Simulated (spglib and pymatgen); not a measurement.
# P2W: a form to analyse

```
CELL_PARAMETERS angstrom
      4.23904    -1.59526     0.00000
      4.23904     1.59526     0.00000
     -3.66434     0.00000     6.52271
ATOMIC_POSITIONS crystal
  P  0.13822 0.13822 0.02500
  P  0.86178 0.86178 0.97500
  P  0.40021 0.40021 0.59962
  P  0.59979 0.59979 0.40038
  W  0.84201 0.84201 0.29298
  W  0.15799 0.15799 0.70702
```

Question: Compute the reciprocal basis b1, b2, b3 (a_i·b_j = 2π δ_ij).

Answer: rows in 1/Å:
```
 0.7411  -1.9693   0.4163
 0.7411   1.9693   0.4163
 0.0000   0.0000   0.9633
```

Zone volume 2.812 Å⁻³.

Question: How many irreducible k-points remain of a Γ-centred 16×16×8 mesh, with time reversal?

Answer: 554 of 2048.

Structure: Materials Project mp-11329, relaxed with DFT. By spglib and pymatgen, symprec 0.01 Å.
